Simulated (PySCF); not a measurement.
C4H5BO2, SMILES C=CB1OCC1=O.

Geometry optimised at PBE-D3(BJ)/def2-SVP. This is a generated structure with no PubChem entry under its InChIKey; it may be hypothetical. One conformer was computed; it need not be the lowest.

Calculation: PBE-D3(BJ)/def2-SVP in PySCF.

No scaling factor is applied to the harmonic values.

Estimate the vibrational spectrum. (The exact figures need the calculation; the answer reports its results.)


```json
[
 {"mode": "1", "ν (cm⁻¹)": "94", "IR (km/mol)": "3.6", "Raman (Å⁴/amu)": "2.7", "depolarisation": "0.75", "moving atoms (share of kinetic energy)": "C 54 %, H 31 %, O 8 %"},
 {"mode": "2", "ν (cm⁻¹)": "109", "IR (km/mol)": "0.7", "Raman (Å⁴/amu)": "1.8", "depolarisation": "0.51", "moving atoms (share of kinetic energy)": "C 42 %, O 35 %, H 18 %"},
 {"mode": "3", "ν (cm⁻¹)": "177", "IR (km/mol)": "7.3", "Raman (Å⁴/amu)": "3.7", "depolarisation": "0.75", "moving atoms (share of kinetic energy)": "O 37 %, C 31 %, H 31 %"},
 {"mode": "4", "ν (cm⁻¹)": "239", "IR (km/mol)": "3.0", "Raman (Å⁴/amu)": "0.6", "depolarisation": "0.75", "moving atoms (share of kinetic energy)": "B 29 %, H 26 %, C 25 %, O 20 %"},
 {"mode": "5", "ν (cm⁻¹)": "348", "IR (km/mol)": "1.9", "Raman (Å⁴/amu)": "7.3", "depolarisation": "0.69", "moving atoms (share of kinetic energy)": "C 51 %, O 27 %, H 17 %"},
 {"mode": "6", "ν (cm⁻¹)": "460", "IR (km/mol)": "3.7", "Raman (Å⁴/amu)": "3.8", "depolarisation": "0.52", "moving atoms (share of kinetic energy)": "C 41 %, O 32 %, H 14 %, B 13 %"},
 {"mode": "7", "ν (cm⁻¹)": "475", "IR (km/mol)": "2.0", "Raman (Å⁴/amu)": "8.4", "depolarisation": "0.75", "moving atoms (share of kinetic energy)": "H 60 %, C 32 %"},
 {"mode": "8", "ν (cm⁻¹)": "609", "IR (km/mol)": "3.2", "Raman (Å⁴/amu)": "4.4", "depolarisation": "0.19", "moving atoms (share of kinetic energy)": "C 66 %, H 20 %, O 12 %"},
 {"mode": "9", "ν (cm⁻¹)": "657", "IR (km/mol)": "15.7", "Raman (Å⁴/amu)": "2.4", "depolarisation": "0.75", "moving atoms (share of kinetic energy)": "H 42 %, B 37 %, C 19 %"},
 {"mode": "10", "ν (cm⁻¹)": "674", "IR (km/mol)": "1.3", "Raman (Å⁴/amu)": "7.3", "depolarisation": "0.12", "moving atoms (share of kinetic energy)": "O 62 %, C 22 %, B 13 %"},
 {"mode": "11", "ν (cm⁻¹)": "885", "IR (km/mol)": "73.7", "Raman (Å⁴/amu)": "1.7", "depolarisation": "0.68", "moving atoms (share of kinetic energy)": "C 44 %, O 29 %, H 21 %"},
 {"mode": "12", "ν (cm⁻¹)": "902", "IR (km/mol)": "3.2", "Raman (Å⁴/amu)": "0.5", "depolarisation": "0.75", "moving atoms (share of kinetic energy)": "C 46 %, H 41 %, B 10 %"},
 {"mode": "13", "ν (cm⁻¹)": "957", "IR (km/mol)": "27.5", "Raman (Å⁴/amu)": "1.4", "depolarisation": "0.26", "moving atoms (share of kinetic energy)": "C 68 %, O 26 %"},
 {"mode": "14", "ν (cm⁻¹)": "966", "IR (km/mol)": "23.6", "Raman (Å⁴/amu)": "9.1", "depolarisation": "0.58", "moving atoms (share of kinetic energy)": "H 62 %, C 28 %"},
 {"mode": "15", "ν (cm⁻¹)": "979", "IR (km/mol)": "26.7", "Raman (Å⁴/amu)": "0.4", "depolarisation": "0.75", "moving atoms (share of kinetic energy)": "H 73 %, C 27 %"},
 {"mode": "16", "ν (cm⁻¹)": "1010", "IR (km/mol)": "11.7", "Raman (Å⁴/amu)": "0.2", "depolarisation": "0.75", "moving atoms (share of kinetic energy)": "H 90 %, C 10 %"},
 {"mode": "17", "ν (cm⁻¹)": "1112", "IR (km/mol)": "0.5", "Raman (Å⁴/amu)": "8.1", "depolarisation": "0.75", "moving atoms (share of kinetic energy)": "H 88 %"},
 {"mode": "18", "ν (cm⁻¹)": "1133", "IR (km/mol)": "78.3", "Raman (Å⁴/amu)": "10.0", "depolarisation": "0.30", "moving atoms (share of kinetic energy)": "B 37 %, H 27 %, C 25 %, O 11 %"},
 {"mode": "19", "ν (cm⁻¹)": "1204", "IR (km/mol)": "44.3", "Raman (Å⁴/amu)": "1.7", "depolarisation": "0.14", "moving atoms (share of kinetic energy)": "H 65 %, B 21 %, C 14 %"},
 {"mode": "20", "ν (cm⁻¹)": "1240", "IR (km/mol)": "1.7", "Raman (Å⁴/amu)": "13.3", "depolarisation": "0.46", "moving atoms (share of kinetic energy)": "H 54 %, C 29 %, B 9 %, O 9 %"},
 {"mode": "21", "ν (cm⁻¹)": "1329", "IR (km/mol)": "52.7", "Raman (Å⁴/amu)": "7.1", "depolarisation": "0.75", "moving atoms (share of kinetic energy)": "H 48 %, B 28 %, C 16 %"},
 {"mode": "22", "ν (cm⁻¹)": "1392", "IR (km/mol)": "18.5", "Raman (Å⁴/amu)": "50.7", "depolarisation": "0.44", "moving atoms (share of kinetic energy)": "H 87 %, C 11 %"},
 {"mode": "23", "ν (cm⁻¹)": "1431", "IR (km/mol)": "136.5", "Raman (Å⁴/amu)": "5.4", "depolarisation": "0.30", "moving atoms (share of kinetic energy)": "H 52 %, B 28 %, C 15 %"},
 {"mode": "24", "ν (cm⁻¹)": "1625", "IR (km/mol)": "63.2", "Raman (Å⁴/amu)": "88.1", "depolarisation": "0.21", "moving atoms (share of kinetic energy)": "C 83 %, H 13 %"},
 {"mode": "25", "ν (cm⁻¹)": "1835", "IR (km/mol)": "159.5", "Raman (Å⁴/amu)": "11.9", "depolarisation": "0.73", "moving atoms (share of kinetic energy)": "C 63 %, O 36 %"},
 {"mode": "26", "ν (cm⁻¹)": "2973", "IR (km/mol)": "26.3", "Raman (Å⁴/amu)": "215.8", "depolarisation": "0.11", "moving atoms (share of kinetic energy)": "H 95 %"},
 {"mode": "27", "ν (cm⁻¹)": "3048", "IR (km/mol)": "11.6", "Raman (Å⁴/amu)": "121.8", "depolarisation": "0.75", "moving atoms (share of kinetic energy)": "H 90 %, C 10 %"},
 {"mode": "28", "ν (cm⁻¹)": "3055", "IR (km/mol)": "8.8", "Raman (Å⁴/amu)": "79.4", "depolarisation": "0.16", "moving atoms (share of kinetic energy)": "H 95 %"},
 {"mode": "29", "ν (cm⁻¹)": "3078", "IR (km/mol)": "7.5", "Raman (Å⁴/amu)": "187.8", "depolarisation": "0.26", "moving atoms (share of kinetic energy)": "H 92 %, C 8 %"},
 {"mode": "30", "ν (cm⁻¹)": "3153", "IR (km/mol)": "4.9", "Raman (Å⁴/amu)": "83.8", "depolarisation": "0.60", "moving atoms (share of kinetic energy)": "H 89 %, C 11 %"}
]
```
